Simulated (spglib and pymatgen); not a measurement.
**RbSm$_{3}$F$_{10}$: one structure**

A powder of RbSm3F10 is cubic.

Simulated powder pattern, Fe Kα, λ = 1.93735 Å (kinematic, ideal powder, no thermal factors, no anomalous dispersion; the 18 strongest lines at most, above 1 %, up to 2θ = 90°):

```tsv
2θ (°)	I/Imax (%)
16.26	2.6
18.79	6.8
26.70	7.7
32.85	100
38.11	42
50.19	5.8
55.00	47
57.75	3.5
58.65	3.6
65.56	54
68.88	12
71.31	2.9
72.12	1.4
75.30	1.4
77.65	1.4
81.54	8.0
83.85	1.4
```

Q: Assign Miller indices and find the cell.

A: With 1/d² = (h² + k² + l²)/a², the values of sin²θ stand in the ratios 3 : 4 : 8 : 12 : 16 : 27 : 32 : 35 : 36 : 44 : 48 : 51 : 52 : 56 : 59 : 64 : 67. Centring F, a = b = c = 11.8674 Å, α = β = γ = 90.00°. Lines: 16.26° (111), 18.79° (200), 26.70° (220), 32.85° (222), 38.11° (400), 50.19° (333)+(511), 55.00° (440), 57.75° (531), 58.65° (442)+(600), 65.56° (622), 68.88° (444), 71.31° (551)+(711), 72.12° (640), 75.30° (642), 77.65° (731)+(553), 81.54° (800), 83.85° (733). The structure behind the pattern has space group Fm-3m (No. 225); the lines alone need not fix it.

Structure: Materials Project mp-1209116, relaxed with DFT. (spglib and pymatgen; tolerance 0.01 Å.)
